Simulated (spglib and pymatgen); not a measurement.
## Lu2In structure problem

```
CELL_PARAMETERS angstrom
      5.24223     0.00000     0.00000
     -2.62111     4.53990     0.00000
      0.00000     0.00000     6.56190
ATOMIC_POSITIONS crystal
  Lu 0.00000 0.00000 0.50000
  Lu 0.00000 0.00000 0.00000
  Lu 0.33333 0.66667 0.75000
  Lu 0.66667 0.33333 0.25000
  In 0.66667 0.33333 0.75000
  In 0.33333 0.66667 0.25000
```

Question: Compute the reciprocal basis b1, b2, b3 (a_i·b_j = 2π δ_ij).

Answer: rows in 1/Å:
```
1.1986  0.6920  0.0000
0.0000  1.3840  0.0000
0.0000  0.0000  0.9575
```

Zone volume 1.588 Å⁻³.

Question: Reduce the Γ-centred 5×5×4 Monkhorst–Pack mesh by symmetry and time reversal: how many points are left?

Answer: 15 of 100.

Coordinates from mp-1250 of the Materials Project (computed, not measured). Analysis: spglib and pymatgen, 0.01 Å.
